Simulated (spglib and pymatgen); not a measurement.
An unreduced description of a crystal follows.

```yaml
crystal:
  lattice:
    - [0.00000, 4.14293, 7.15943]
    - [-6.86444, 0.00000, -7.15943]
    - [-6.86444, 4.14293, 7.15943]
  atoms:
    - { symbol: Ni, position: [0.32558, 0.15051, 0.69600] }
    - { symbol: Ni, position: [0.95762, 0.15051, 0.56396] }
    - { symbol: Ni, position: [0.11764, 0.81053, 0.40394] }
    - { symbol: Ni, position: [0.48560, 0.81053, 0.53598] }
    - { symbol: Si, position: [0.50212, 0.81874, 0.01946] }
    - { symbol: Si, position: [0.32568, 0.14230, 0.19590] }
    - { symbol: Si, position: [0.94110, 0.14230, 0.08048] }
    - { symbol: Si, position: [0.11754, 0.81874, 0.90404] }
    - { symbol: Y, position: [0.51075, 0.52825, 0.51083] }
    - { symbol: Y, position: [0.52793, 0.52825, 0.99365] }
    - { symbol: Y, position: [0.91529, 0.43279, 0.10629] }
    - { symbol: Y, position: [0.93247, 0.43279, 0.58911] }
```

### Question
Reduce this cell to its standard setting and name the space group.

### Answer
Orthorhombic, point group mmm, Pearson symbol oP12; the primitive cell holds 12 atoms. Sites, in one of the equivalent choices of origin:

Space group Pnma (No. 62); a = 6.864 Å, b = 4.143 Å, c = 7.159 Å, α = β = γ = 90.00°

| atom | site | symmetry | x | y | z |
|---|---|---|---|---|---|
| Y | 4c | .m. | 0.4914 | 0.2500 | 0.2023 |
| Si | 4c | .m. | 0.1923 | 0.7500 | 0.0882 |
| Ni | 4c | .m. | 0.1840 | 0.2500 | 0.9200 |

The structure is the DFT-relaxed one (GGA, GGA+U or r2SCAN) of Materials Project entry mp-20557. Worked out with spglib and pymatgen to 0.01 Å.
